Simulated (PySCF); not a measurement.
Gas-phase reaction: 3 ZnCl2 + 2 IF5 ⇌ ZnI2 + 6 ClF + 2 ZnF2

Energies from PySCF, thermal terms from the rigid-rotor harmonic-oscillator model, ideal gas at 1 bar. † marks an energy on the PBE0/def2-TZVP geometry and frequencies. CCSD(T) freezes the core. All species are closed-shell singlets. I: scalar-relativistic def2 core potential, no spin-orbit coupling. Zn: all electrons, no relativistic terms. CCSD(T) isn't extrapolated to the basis-set limit.

PBE0/def2-QZVP† gives ΔH°(298 K) = 1120 kJ.

What do HF/def2-TZVP†, CCSD(T)/def2-SVP†, CCSD(T)/def2-TZVPP† give?

HF/def2-TZVP†: 806 kJ; CCSD(T)/def2-SVP†: 710 kJ; CCSD(T)/def2-TZVPP†: 1085 kJ. For scale, ΔH°(298 K) is 1120 kJ at this level, 1025 kJ at ωB97M-V/def2-TZVP†, and runs from 710 to 1263 kJ over the 17 levels computed.
